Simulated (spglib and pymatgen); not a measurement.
Film: BaHfF6, Cmme (No. 67), a = 7.5448 Å, b = 11.4703 Å, c = 5.4634 Å, α = β = γ = 90.00°.

Substrate: Ge, Fd-3m, origin choice 1 (No. 227), a = b = c = 5.6749 Å, α = β = γ = 90.00°; face (001).

Question: Find a small coincidence cell for low-index faces of BaHfF6 on Ge (001), and its misfit.

Answer: Several could match; the one computed here: lattice matching after Zur and McGill, cells up to 250 Å², about 3 % in length and 1 % in angle, strain as put on the film; geometry alone, chemistry at the interface ignored.

```csv
film face,film meshes,substrate meshes,area (Å²),side 1 (Å),side 2 (Å),angle (°),strain 1 (%),strain 2 (%)
(100),none,–,–,–,–,–,–,–
(010),none,–,–,–,–,–,–,–
(001),3,8,128.8,11.35,12.69,63.4,-1.1,+0.0
(110),none,–,–,–,–,–,–,–
```

Ge: Coordinates from mp-32 of the Materials Project (computed, not measured).

Structure: Materials Project mp-1214420, relaxed with DFT. Worked out with spglib and pymatgen to 0.01 Å.
